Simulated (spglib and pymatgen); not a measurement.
Simulated powder pattern, Co Kα, λ = 1.79026 Å (kinematic, ideal powder, no thermal factors, no anomalous dispersion; the 14 strongest lines at most, above 1 %, up to 2θ = 90°):

| 2θ (°) | I/Imax (%) |
|---|---|
| 12.01 | 100 |
| 30.58 | 10 |
| 31.42 | 49 |
| 34.39 | 42 |
| 36.62 | 11 |
| 41.84 | 13 |
| 44.91 | 11 |
| 46.88 | 10 |
| 47.27 | 63 |
| 49.73 | 17 |
| 55.28 | 24 |
| 59.30 | 12 |
| 61.86 | 11 |
| 72.50 | 11 |

**Question.** Pick the candidate that matches the pattern.
A. Cs2Mn3Te4, Ibam (No. 72), a = 6.6335 Å, b = 13.0377 Å, c = 15.5477 Å, α = β = γ = 90.00°
B. Cs3Mo2Br9, P6₃/mmc (No. 194), a = b = 7.7346 Å, c = 18.7781 Å, α = β = 90.00°, γ = 120.00°
C. CsTe7Mo6, R-3, hexagonal axes (No. 148), a = b = 10.4876 Å, c = 25.5469 Å, α = β = 90.00°, γ = 120.00°
D. Cs2MoO4, Pnma (No. 62), a = 8.5367 Å, b = 6.5383 Å, c = 11.6064 Å, α = β = γ = 90.00°

**Answer.** C, CsTe7Mo6, R-3, hexagonal axes (No. 148), a = b = 10.4876 Å, c = 25.5469 Å, α = β = 90.00°, γ = 120.00°

Other candidates: Cs2MoO4, DFT-relaxed, Materials Project mp-1194312; Cs3Mo2Br9, DFT-relaxed, Materials Project mp-23015; Cs2Mn3Te4, DFT-relaxed, Materials Project mp-5927.

Coordinates from mp-18193 of the Materials Project (computed, not measured). Worked out with spglib and pymatgen to 0.01 Å.
